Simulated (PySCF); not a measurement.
C4H5ClSi, SMILES [SiH2](Cl)C#CC=C.

Coordinates come from a B3LYP-D3(BJ)/def2-SVP optimisation. This is a generated structure with no PubChem entry under its InChIKey; it may be hypothetical.

Level of theory: PySCF with TDDFT-PBE/def2-SVPD.

Vertical excitations. 

Computed lowest excited states:
```
state  energy (eV)  λ (nm)      f                                                main pairs
-----  -----------  ------  -----  --------------------------------------------------------
S1            4.66     266  0.000                        HOMO−1→LUMO 69 %, HOMO→LUMO+1 31 %
S2            4.74     262  0.000                        HOMO→LUMO+1 68 %, HOMO−1→LUMO 31 %
S3            4.90     253  0.221      HOMO→LUMO 66 %, HOMO−2→LUMO 21 %, HOMO−1→LUMO+1 10 %
S4            5.21     238  0.036                          HOMO−2→LUMO 77 %, HOMO→LUMO 13 %
S5            5.37     231  0.000                                         HOMO−3→LUMO 100 %
S6            5.93     209  0.002                                       HOMO−2→LUMO+1 100 %
S7            6.09     203  0.319                    HOMO−3→LUMO+1 46 %, HOMO−1→LUMO+1 42 %
S8            6.31     197  0.077                      HOMO→LUMO+2 72 %, HOMO−3→LUMO+1 15 %
S9            6.31     196  0.202  HOMO−3→LUMO+1 38 %, HOMO→LUMO+2 27 %, HOMO−1→LUMO+1 20 %
S10           6.54     190  0.088                        HOMO−4→LUMO 54 %, HOMO→LUMO+4 32 %
T1            3.21     386      0                                            HOMO→LUMO 97 %
T2            4.34     286      0                        HOMO−1→LUMO 64 %, HOMO→LUMO+1 34 %
T3            4.64     267      0                        HOMO→LUMO+1 65 %, HOMO−1→LUMO 35 %
T4            4.75     261      0                                        HOMO−1→LUMO+1 92 %
```
Triplets are in the Tamm–Dancoff approximation, which puts them higher than full response would, so one can lie above its singlet here.
